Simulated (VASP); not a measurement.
# A VASP study of TlRu (vdW-DF-cx): structure first, properties next

What structure does TlRu take at this level, and what are its properties? The steps: full relaxation (vdW-DF-cx), second relaxation, density, ELF and potential (vdW-DF-cx), bands along the symmetry lines (vdW-DF-cx), density of states (vdW-DF-cx), vibrations at Γ (vdW-DF-cx), core-level energies (vdW-DF-cx), field gradients at the nuclei (vdW-DF-cx) and band structure (vdW-DF-cx), changed input. The cell is invented: other elements were put on sites of a known structure type. It may not be a known or stable phase.

Main program and level: VASP 6.6.1; vdW-DF-cx; plane waves and PAW (Tl_d, Ru_pv); invented cell.

Most raw output is cut from this account.

## 1. The starting structure

Before any relaxation, the start is as follows. Symmetry: P-6m2, No. 187, hexagonal system. Conventional cell: a = 3.658 Å, b = 3.658 Å, c = 3.715 Å, α = 90.00°, β = 90.00°, γ = 120.00°. Tl has 6 Ru at 2.81 Å nearest. Ru has 6 Tl at 2.81 Å nearest. Farther neighbours are not listed.

As a file:

```
Tl Ru
1.0
     3.65845    0.00000    0.00000
    -1.82923    3.16831    0.00000
     0.00000    0.00000    3.71522
Tl Ru
1 1
Direct
  0.00000 0.00000 0.50000
  0.66667 0.33333 0.00000
```

## 2. Full relaxation (vdW-DF-cx)

The start need not lie at this functional's minimum. ISIF = 3 frees volume, shape and positions, and EDIFFG sets the threshold on forces and stress at which the search stops. vdW-DF-cx takes its exchange from the same plasmon model as its correlation. LUSE_VDW switches on a nonlocal correlation term for dispersion.

Contents of INCAR:

```
SYSTEM = TlRu
PREC = Accurate
ENCUT = 400
EDIFF = 1E-06
NELM = 100
ISMEAR = 1
SIGMA = 0.2
LREAL = .FALSE.
ALGO = Normal
GGA = CX
AGGAC = 0
LUSE_VDW = .TRUE.
LASPH = .TRUE.
LORBIT = 11
LWAVE = .FALSE.
LCHARG = .FALSE.
IBRION = 2
NSW = 60
ISIF = 3
EDIFFG = -0.01
```

Contents of POSCAR:

```
TlRu
1.0
    3.6584518000      0.0000000000      0.0000000000
   -1.8292259000      3.1683122000      0.0000000000
    0.0000000000      0.0000000000      3.7152154200
Tl Ru
1 1
Direct
    0.0000000000      0.0000000000      0.5000000000
    0.6666666700      0.3333333300      0.0000000000
```

Contents of KPOINTS:

```
Automatic mesh
0
Gamma
7 7 6
0 0 0
```

The projector-augmented-wave data sets are Tl_d and Ru_pv (PBE family, release 64).

Run with:

```
$ mpirun -np 1 vasp_std
```

Elapsed: 6.5 min, on 1 MPI rank of Intel Xeon Platinum 8488C (Sapphire Rapids), shared host; peak memory 0.28 GiB.

This run has no spin polarisation. Its electron count is odd, so without a moment it is a metal by construction. The k-mesh is coarse for a metal. The PAW data sets were made with PBE, which is usual practice but a small mismatch for other functionals. After so large a change of volume the plane waves of the start cell no longer fit, so the final stress carries a basis-set error. The run keeps the 12 symmetry operations of its start, so it cannot find a distortion of lower symmetry.

The steps of the relaxation:

```csv
step,energy less that of the first step (eV),largest force (eV/Å),pressure (GPa),volume (Å³)
1,0.0000,0.0000,-11.03,43.06
2,0.0431,0.0000,21.15,34.46
3,-0.1794,0.0000,0.39,38.60
4,-0.2644,0.0000,0.40,38.06
5,-0.5657,0.0000,1.45,36.10
6,0.1852,0.0000,31.05,30.92
7,-0.6328,0.0000,3.20,35.16
8,-0.6370,0.0000,4.92,34.55
9,-0.5459,0.0000,-7.84,37.32
10,-0.6469,0.0000,1.21,35.19
11,-0.6469,0.0000,1.36,35.16
12,-0.6518,0.0000,-0.34,35.67
13,-0.6520,0.0000,-0.09,35.58
14,-0.6520,0.0000,-0.10,35.59
15,-0.6520,0.0000,0.07,35.55
16,-0.6520,0.0000,-0.03,35.58
```

```csv
cell as run,before,after,change
a (Å),3.658,3.100,-15.3 %
b (Å),3.658,3.100,-15.3 %
c (Å),3.715,4.275,+15.1 %
volume (Å³/atom),21.53,17.79,-17.4 %
```

The relaxed structure:

```xyz
2
Lattice="3.1000 0.0000 0.0000 -1.5500 2.6847 0.0000 0.0000 0.0000 4.2749" Properties=species:S:1:pos:R:3 pbc="T T T"
Tl    0.0000    0.0000    2.1375
Ru    1.5500    0.8949    0.0000
```

This step gave:

```yaml
electrons: 27
bands: 17
irreducible_k_points: 32
symmetry_operations: 12
free_energy_toten: -4.535 eV
energy_at_zero_smearing: -4.534 eV
fermi_energy: 10.11 eV
pressure: -0.03483 GPa
metallic: yes
scf_cycles_over_all_ionic_steps: 130
```

It ends with forces that vanish by symmetry and a pressure of -0.03 GPa.

## 3. Second relaxation

A relaxation keeps the plane waves of the cell it began with, so it is repeated from the new cell, on a basis made for it. The mesh changes with the cell too.

INCAR is that of step 2.

Contents of POSCAR:

```
TlRu
1.0
    3.1000235867      0.0000000000      0.0000000000
   -1.5500117934      2.6846991799      0.0000000000
    0.0000000000      0.0000000000      4.2749000943
Tl Ru
1 1
Direct
    0.0000000000      0.0000000000      0.5000000000
    0.6666666700      0.3333333300      0.0000000000
```

Contents of KPOINTS:

```
Automatic mesh
0
Gamma
8 8 5
0 0 0
```

Run with:

```
$ mpirun -np 1 vasp_std
```

Run time: 87 s. Hardware: 1 MPI rank; peak memory 0.26 GiB.

Relaxation path:

```csv
step,energy less that of the first step (eV),largest force (eV/Å),pressure (GPa),volume (Å³)
1,0.0000,0.0000,0.11,35.58
2,-0.0034,0.0000,-0.57,35.64
3,-0.0036,0.0000,-0.75,35.66
4,-0.0032,0.0000,1.06,35.23
5,-0.0040,0.0000,0.00,35.48
```

```csv
"conventional cell, symmetrised",before,after,change
a (Å),3.100,3.076,-0.8 %
b (Å),3.100,3.076,-0.8 %
c (Å),4.275,4.329,+1.3 %
volume (Å³/atom),17.79,17.74,-0.3 %
```

Final coordinates:

```xyz
2
Lattice="3.0760 0.0000 0.0000 -1.5380 2.6639 0.0000 0.0000 0.0000 4.3294" Properties=species:S:1:pos:R:3 pbc="T T T"
Tl    0.0000    0.0000    2.1647
Ru    1.5380    0.8880    0.0000
```

This step gave:

- irreducible k-points: 30
- free energy (TOTEN): -4.520 eV
- energy at zero smearing: -4.522 eV
- Fermi energy: 10.24 eV
- pressure: -0.001884 GPa
- SCF cycles over all ionic steps: 39

It ends with forces that vanish by symmetry and a pressure of 0.00 GPa.

## 4. Density, ELF and potential (vdW-DF-cx)

The relaxed cell gets a fresh self-consistent run, on a basis set for its own volume, to fix the density and to check the remaining stress.

INCAR, as its differences from that of step 3:

```diff
@@ -15,6 +15,5 @@
 LWAVE = .FALSE.
-LCHARG = .FALSE.
-IBRION = 2
-NSW = 60
-ISIF = 3
-EDIFFG = -0.01
+LCHARG = .TRUE.
+ISIF = 2
+LELF = .TRUE.
+LVHAR = .TRUE.
```

Contents of POSCAR:

```
TlRu
1.0
    3.0760099703      0.0000000000      0.0000000000
   -1.5380049852      2.6639027780      0.0000000000
    0.0000000000      0.0000000000      4.3294129684
Tl Ru
1 1
Direct
    0.0000000000      0.0000000000      0.5000000000
    0.6666666700      0.3333333300      0.0000000000
```

KPOINTS is that of step 3.

Run with:

```
$ mpirun -np 1 vasp_std
```

Elapsed: 32 s, on 1 MPI rank; peak memory 0.26 GiB.

Numbers from this step:

* SCF cycles: 12
* pressure: -0.03319 GPa

Valence electrons inside each PAW sphere by angular momentum. Sphere charges, by row:

```csv
atom,s (e),p (e),d (e),tot (e)
Tl1,1.024,0.739,9.694,11.46
Ru2,0.266,6.161,6.071,12.5
```

Valence density in the ac plane at fractional y = 0.000, with atoms of Tl within 0.2 Å of it. It is the smooth field of the valence electrons, not physical close to the nuclei.

Ten even steps from '0' (0.2 e/Å³) to '9' (7.6 e/Å³):
```
0000000000000000
0000000000000000
0000000000000000
0000000000000000
0000000000000000
0000000000000000
1110000000000011
3321000000000123
6542100000001245
8853100000001358
9864200000002468
8853100000001358
6542100000001245
3321000000000123
1110000000000011
0000000000000000
0000000000000000
0000000000000000
0000000000000000
0000000000000000
0000000000000000
0000000010000000
```
Columns run along a (3.1 Å), rows up along c (4.3 Å). Atoms in or near the plane, at fractional coordinates: Tl at (0.00, 0.50).

ELF in the ac plane at fractional y = 0.000, with atoms of Tl within 0.2 Å of it. It is the smooth field of the valence electrons, not physical close to the nuclei.

Values, 19 rows by 16 columns, each cell a mean:
```
0.27 0.26 0.24 0.22 0.21 0.22 0.25 0.28 0.29 0.28 0.26 0.22 0.21 0.22 0.24 0.26
0.28 0.28 0.26 0.23 0.22 0.23 0.25 0.27 0.27 0.27 0.25 0.23 0.22 0.23 0.26 0.28
0.31 0.30 0.29 0.27 0.24 0.23 0.24 0.24 0.24 0.24 0.24 0.23 0.24 0.27 0.29 0.30
0.32 0.31 0.30 0.29 0.27 0.25 0.23 0.22 0.22 0.22 0.23 0.25 0.27 0.29 0.30 0.31
0.38 0.38 0.36 0.32 0.29 0.27 0.25 0.23 0.22 0.23 0.25 0.27 0.29 0.32 0.36 0.38
0.37 0.39 0.41 0.40 0.35 0.28 0.25 0.23 0.22 0.23 0.25 0.28 0.35 0.40 0.41 0.39
0.16 0.19 0.28 0.39 0.42 0.34 0.26 0.22 0.21 0.22 0.26 0.34 0.42 0.39 0.28 0.19
0.03 0.04 0.11 0.27 0.41 0.40 0.28 0.21 0.19 0.21 0.28 0.40 0.41 0.27 0.11 0.04
0.20 0.03 0.04 0.18 0.37 0.42 0.30 0.20 0.18 0.20 0.30 0.42 0.37 0.18 0.04 0.03
0.27 0.04 0.04 0.18 0.37 0.42 0.30 0.20 0.18 0.20 0.30 0.42 0.37 0.18 0.04 0.04
0.03 0.04 0.10 0.25 0.40 0.40 0.28 0.21 0.19 0.21 0.28 0.40 0.40 0.25 0.10 0.04
0.13 0.16 0.25 0.37 0.42 0.35 0.26 0.22 0.20 0.22 0.26 0.35 0.42 0.37 0.25 0.16
0.35 0.37 0.40 0.41 0.36 0.29 0.26 0.23 0.22 0.23 0.26 0.29 0.36 0.41 0.40 0.37
0.39 0.39 0.37 0.33 0.29 0.27 0.25 0.23 0.22 0.23 0.25 0.27 0.29 0.33 0.37 0.39
0.32 0.31 0.30 0.29 0.28 0.26 0.24 0.22 0.22 0.22 0.24 0.26 0.28 0.29 0.30 0.31
0.31 0.30 0.29 0.27 0.25 0.23 0.23 0.24 0.24 0.24 0.23 0.23 0.25 0.27 0.29 0.30
0.29 0.28 0.26 0.24 0.22 0.23 0.25 0.26 0.27 0.26 0.25 0.23 0.22 0.24 0.26 0.28
0.27 0.26 0.24 0.22 0.21 0.22 0.25 0.28 0.29 0.28 0.25 0.22 0.21 0.22 0.24 0.26
0.26 0.26 0.24 0.21 0.20 0.22 0.26 0.29 0.30 0.29 0.26 0.22 0.20 0.21 0.24 0.26
```
Columns run along a (3.1 Å), rows up along c (4.3 Å). Atoms in or near the plane, at fractional coordinates: Tl at (0.00, 0.50).

Electrostatic potential energy in the ac plane at fractional y = 0.000, with atoms of Tl within 0.2 Å of it. With pseudopotentials it is smooth inside the atoms' cores, unlike the true potential.

Ten even steps from '_' (-78 eV) to '@' (2 eV):
```
@@@@@@@@@@%%####**####%%@@@@@@@@
@@@@@@@@@@@@%%######%%@@@@@@@@@@
@@@@@@@@@@@@@@%%%%%%@@@@@@@@@@@@
@@@@@@@@@@@@@@@@@@@@@@@@@@@@@@@@
@@@@@@@@@@@@@@@@@@@@@@@@@@@@@@@@
####%%@@@@@@@@@@@@@@@@@@@@@@%%##
==++++##%%@@@@@@@@@@@@@@%%##++++
..::--++##%%@@@@@@@@@@%%##++--::
____..--++%%@@@@@@@@@@%%++--..__
______::==##@@@@@@@@@@##==::____
______..==##@@@@@@@@@@##==..____
______::==##@@@@@@@@@@##==::____
____..--++%%@@@@@@@@@@%%++--..__
..::--++##%%@@@@@@@@@@%%##++--::
==++++##%%@@@@@@@@@@@@@@%%##++++
####%%@@@@@@@@@@@@@@@@@@@@@@%%##
@@@@@@@@@@@@@@@@@@@@@@@@@@@@@@@@
@@@@@@@@@@@@@@@@@@@@@@@@@@@@@@@@
@@@@@@@@@@@@@@%%%%%%@@@@@@@@@@@@
@@@@@@@@@@@@%%######%%@@@@@@@@@@
@@@@@@@@@@%%####**####%%@@@@@@@@
@@@@@@@@@@%%##******##%%@@@@@@@@
```
Columns run along a (3.1 Å; values clipped at the 3rd and 97th percentile), rows up along c (4.3 Å). Atoms in or near the plane, at fractional coordinates: Tl at (0.00, 0.50).

In this run the pressure is -0.03 GPa, small enough to go on.

## 5. Bands along the symmetry lines (vdW-DF-cx)

The mesh alone shows little of the dispersion and can miss band extrema, so KPOINTS_OPT adds a path through the symmetry points after the self-consistent cycle.

INCAR, as its differences from that of step 4:

```diff
@@ -15,5 +15,2 @@
 LWAVE = .FALSE.
-LCHARG = .TRUE.
-ISIF = 2
-LELF = .TRUE.
-LVHAR = .TRUE.
+LCHARG = .FALSE.
```

POSCAR is that of step 4.

KPOINTS is that of step 4.

Contents of KPOINTS_OPT:

```
Line mode
16
Line-mode
Reciprocal
  0.00000000   0.00000000   0.00000000 GAMMA
  0.50000000   0.00000000   0.00000000 M

  0.50000000   0.00000000   0.00000000 M
  0.33333333   0.33333333   0.00000000 K

  0.33333333   0.33333333   0.00000000 K
  0.00000000   0.00000000   0.00000000 GAMMA

  0.00000000   0.00000000   0.00000000 GAMMA
  0.00000000   0.00000000   0.50000000 A

  0.00000000   0.00000000   0.50000000 A
  0.50000000   0.00000000   0.50000000 L

  0.50000000   0.00000000   0.50000000 L
  0.33333333   0.33333333   0.50000000 H

  0.33333333   0.33333333   0.50000000 H
  0.00000000   0.00000000   0.50000000 A

  0.50000000   0.00000000   0.50000000 L
  0.50000000   0.00000000   0.00000000 M

  0.33333333   0.33333333   0.00000000 K
  0.33333333   0.33333333   0.50000000 H
```

Run with:

```
$ mpirun -np 1 vasp_std
```

The job ended after 53 s (1 MPI rank; peak memory 0.26 GiB).

Spin-orbit coupling is off here; with elements this heavy it splits and shifts levels by tenths of an eV or more.

The electronic bands at the labelled points (eV, zero at the Fermi level; # counts the bands kept):

```csv
point,#2,#3,#4,#5,#6,#7
Γ,-2.99,-1.47,-1.47,-0.71,-0.09,-0.09
0.53 of the way,-2.49,-2.43,-1.63,-0.37,-0.15,3.61
M,-4.13,-2.89,-2.40,-0.19,0.86,2.20
0.47 of the way,-3.69,-2.71,-2.15,-0.56,0.57,1.98
K,-2.60,-2.44,-2.24,-1.01,0.28,1.10
0.47 of the way,-2.49,-2.29,-1.83,-0.33,0.00,4.07
Γ,-2.99,-1.47,-1.47,-0.71,-0.09,-0.09
0.53 of the way,-4.30,-1.78,-1.36,-1.36,-0.11,-0.11
A,-5.73,-2.02,-1.24,-1.24,-0.15,-0.15
0.47 of the way,-4.23,-1.88,-1.18,-0.62,-0.55,-0.41
L,-3.45,-2.85,-1.08,-0.79,0.70,0.88
0.53 of the way,-2.97,-2.94,-1.12,-0.55,-0.31,2.32
H,-3.16,-2.45,-1.57,-0.38,0.25,2.43
0.53 of the way,-3.80,-1.97,-1.16,-0.91,-0.53,0.02
A,-5.73,-2.02,-1.24,-1.24,-0.15,-0.15
jump to L,-3.45,-2.85,-1.08,-0.79,0.70,0.88
0.47 of the way,-4.28,-2.71,-1.24,-0.72,0.87,0.95
M,-4.13,-2.89,-2.40,-0.19,0.86,2.20
jump to K,-2.60,-2.44,-2.24,-1.01,0.28,1.10
0.53 of the way,-2.76,-2.42,-1.81,-1.45,1.19,1.75
H,-3.16,-2.45,-1.57,-0.38,0.25,2.43
```

Of the projections kept (Tl, Ru), the largest for each band there; the rest of the weight can lie on other orbitals:

```csv
point,#2,#3,#4,#5,#6,#7
Γ,Ru 0.92,Ru 0.99,Ru 0.99,Tl 0.70,Ru 0.99,Ru 0.99
M,Tl 0.74,Ru 0.83,Ru 0.89,Ru 0.95,Ru 1.00,Ru 0.88
K,Ru 0.61,Ru 0.85,Ru 0.77,Ru 0.90,Ru 0.79,Ru 0.57
Γ,Ru 0.92,Ru 0.99,Ru 0.99,Tl 0.70,Ru 0.99,Ru 0.99
A,Ru 0.67,Ru 0.94,Ru 0.98,Ru 0.98,Ru 0.97,Ru 0.97
L,Ru 0.92,Tl 0.86,Ru 0.93,Ru 0.88,Ru 0.74,Ru 1.00
```

There is no gap at this level.

## 6. Density of states (vdW-DF-cx)

Here the states are counted by energy and projected on the atoms. The mesh is finer than in the run before.

INCAR, as its differences from that of step 5:

```diff
@@ -5,3 +5,3 @@
 NELM = 100
-ISMEAR = 1
+ISMEAR = -5
 SIGMA = 0.2
@@ -16 +16,2 @@
 LCHARG = .FALSE.
+NEDOS = 2001
```

POSCAR is that of step 5.

Contents of KPOINTS:

```
Automatic mesh
0
Gamma
12 12 8
0 0 0
```

Run with:

```
$ mpirun -np 1 vasp_std
```

It took 48 s on 1 MPI rank; peak memory 0.28 GiB.

With tetrahedra the forces and stress of a metal are not exact derivatives of the energy.

Numbers from this step:

```yaml
scf_cycles: 13
irreducible_k_points: 95
free_energy_toten: -4.534 eV
fermi_energy: 10.27 eV
pressure: -0.1172 GPa
dos_at_the_fermi_level: 1.510 states/eV/cell
```

The density of states has structure finer than the step of the table below, so its rows give means over 0.5 eV, whole bins alone (the curve runs from -12.0 to 4.24 eV). Peaks (eV: height): total -11.83: 13.8, -11.56: 13.3, -11.35: 17.5, -11.20: 11.2, -1.62: 4.40, -0.19: 4.27; Ru d -2.52: 1.99, -1.86: 2.67, -1.62: 2.91, -0.85: 2.52, -0.19: 3.68, 0.50: 1.67; Tl d -11.83: 12.9, -11.56: 12.5, -11.35: 16.6, -11.20: 10.7.

States under -12.0 eV and over 4.2 eV are left out. Table of density of states by energy, zero at the Fermi level; means over each step; values in states/eV/cell:

```csv
energy (eV),total,Ru d,Tl d
-11.5,8.67,0.0607,8.19
-11.0,4.17,0.0223,3.98
-10.5,0.109,5.2e-4,0.0232
-10.0,0.205,0.00186,0.0204
-9.5,0.324,0.00443,0.0287
-9.0,0.350,0.00849,0.0230
-8.5,0.326,0.0120,0.0171
-8.0,0.319,0.0159,0.0165
-7.5,0.325,0.0206,0.0177
-7.0,0.339,0.0286,0.0202
-6.5,0.364,0.0389,0.0237
-6.0,0.456,0.0645,0.0320
-5.5,0.638,0.107,0.0451
-5.0,0.360,0.0534,0.0183
-4.5,0.148,0.0172,0.00327
-4.0,0.446,0.119,0.00961
-3.5,1.34,0.561,0.0268
-3.0,1.76,0.886,0.0387
-2.5,2.41,1.43,0.0497
-2.0,2.53,1.68,0.0561
-1.5,3.04,2.03,0.0774
-1.0,2.46,1.82,0.0666
-0.5,2.40,1.98,0.0670
0.0,2.15,1.74,0.0564
0.5,1.91,1.49,0.0358
1.0,0.879,0.623,0.0192
1.5,0.836,0.467,0.0232
2.0,0.960,0.508,0.0212
2.5,0.515,0.224,0.0142
3.0,0.608,0.225,0.0195
3.5,0.917,0.304,0.0339
```

The finer mesh and the other smearing move the Fermi level by +0.03 eV from the 8×8×5 run, a small shift, which tests the Fermi level alone. Of the states within 0.3 eV of the Fermi level, the largest shares in the PAW spheres are Ru d 81 %. The rest lies in smaller channels or between the spheres.

## 7. Vibrations at Γ (vdW-DF-cx)

Zone-centre modes test whether the atoms sit at a minimum within this cell. IBRION = 6 takes the force constants from differences of forces between displaced cells, so the forces must be tight.

Contents of INCAR:

```
SYSTEM = TlRu
PREC = Accurate
ENCUT = 400
EDIFF = 1E-08
NELM = 100
ISMEAR = 1
SIGMA = 0.2
LREAL = .FALSE.
ALGO = Normal
GGA = CX
AGGAC = 0
LUSE_VDW = .TRUE.
LASPH = .TRUE.
LORBIT = 11
LWAVE = .FALSE.
LCHARG = .FALSE.
IBRION = 6
NFREE = 2
POTIM = 0.015
ISIF = 2
NSW = 1
```

POSCAR is that of step 6.

Contents of KPOINTS:

```
Automatic mesh
0
Gamma
8 8 5
0 0 0
```

Run with:

```
$ mpirun -np 1 vasp_std
```

Wall time 4.5 min (1 MPI rank); peak memory 0.31 GiB.

The last energy, forces, stress and levels in OUTCAR belong to the last displaced cell, not to the cell of POSCAR.

This step gave:

* irreducible k-points: 30
* pressure of the cell: -0.01328 GPa
* largest force of the cell: 0 eV/Å

The modes at Γ (shares of kinetic energy by element, %):

```csv
mode,frequency (cm⁻¹),symmetry,Tl %,Ru %
1,-0.1,acoustic,67,33
2,0.0,acoustic,67,33
3,0.0,acoustic,67,33
4,103.5,E',33,67
5,103.5,E',33,67
6,222.6,A2'',33,67
```

Displacements in mode 5 (103.5 cm⁻¹), the largest set to 1:
```
Tl1  0.01 -0.49  0.00
Ru2 -0.02  1.00  0.00
```

Displacements in mode 6 (222.6 cm⁻¹), the largest set to 1:
```
Tl1  0.00  0.00 -0.49
Ru2  0.00  0.00  1.00
```

The three acoustic modes lie within 0.1 cm⁻¹ of zero, and all others are real. By the characters of their eigenvectors the optical modes sort into (cm⁻¹) Raman active: E' 103; infrared active: E' 103, A2'' 223.

## 8. Core-level energies (vdW-DF-cx)

ICORELEVEL = 1 prints the core eigenvalues in the potential of the ground state.

INCAR, as its differences from that of step 7:

```diff
@@ -3,3 +3,3 @@
 ENCUT = 400
-EDIFF = 1E-08
+EDIFF = 1E-06
 NELM = 100
@@ -16,6 +16,2 @@
 LCHARG = .FALSE.
-IBRION = 6
-NFREE = 2
-POTIM = 0.015
-ISIF = 2
-NSW = 1
+ICORELEVEL = 1
```

POSCAR is that of step 7.

KPOINTS is that of step 7.

Run with:

```
$ mpirun -np 1 vasp_std
```

Run time: 32 s. Hardware: 1 MPI rank; peak memory 0.25 GiB.

These are scalar-relativistic Kohn-Sham levels of the ground state, with no core hole, so they are not binding energies.

Numbers from this step:

| Property | Result |
| --- | --- |
| SCF cycles | 12 |
| free energy (TOTEN) | -4.520 eV |
| Fermi energy | 10.24 eV |
| pressure | -0.03319 GPa |

Kohn-Sham core levels. Core levels, by row:

```csv
atom,shell,level below the Fermi level (eV)
Tl1,1s,85590
Tl1,2s,15233
Tl1,2p,13096
Tl1,3s,3633
Tl1,3p,3018
Tl1,3d,2383
Tl1,4s,807.4
Tl1,4p,606
Tl1,4d,370.3
Tl1,4f,109.6
Tl1,5s,126.5
Tl1,5p,71.59
Ru2,1s,21929
Ru2,2s,3149
Ru2,2p,2820
Ru2,3s,551.1
Ru2,3p,442.9
Ru2,3d,268.8
Ru2,4s,71.78
```

[end of part 1 of 2]

[Lines on the potential files, build, host, timing and source positions are cut from VASP's logs without a mark.]

[Logs are printed without paths, hosts, clocks, repeated set-up lines and the standing remarks that a program may print on its own settings, such as how far it seeks lower states.]

[Hosts, paths, dates, database ids (printed as entryN), source tags and the programs' standing remarks are cut or masked in the printed files.]

[A measured line is paired with the nearest computed mode of its activity, which favours agreement.]

[In band tables of VASP the shares of atoms and orbitals are scaled to a sum of 1 inside the atoms' spheres.]
